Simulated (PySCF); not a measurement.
Gas-phase reaction: GeI2 + 2 GeH4 ⇌ 2 HI + 3 GeH2

Method: PySCF energies (xtb for GFN2) plus ideal-gas RRHO corrections (1 bar). † marks an energy on the PBE0/def2-TZVP geometry and frequencies; other levels use their own. MP2 and CCSD(T) freeze the core. All species are closed-shell singlets. I: scalar-relativistic def2 core potential, no spin-orbit coupling. Ge: all electrons, no relativistic terms. GeH2: computed as isolated molecules; such fragments, hydroxides, amides, oligomers or adducts are transient or little studied in the gas. MP2 isn't extrapolated to the basis-set limit. CCSD(T) isn't extrapolated to the basis-set limit.

GFN2-xTB gives ΔH°(298 K) = 429 kJ.

Task: What do CCSD(T)/def2-TZVPP†, r2SCAN/def2-TZVP†, MP2/def2-SVP† give?

Result: CCSD(T)/def2-TZVPP†: 587 kJ; r2SCAN/def2-TZVP†: 639 kJ; MP2/def2-SVP†: 621 kJ. For scale, ΔH°(298 K) is 429 kJ at this level, 573 kJ at ωB97M-V/def2-TZVP†, and runs from 429 to 679 kJ over the 18 levels computed († marks an energy on the PBE0/def2-TZVP geometry).
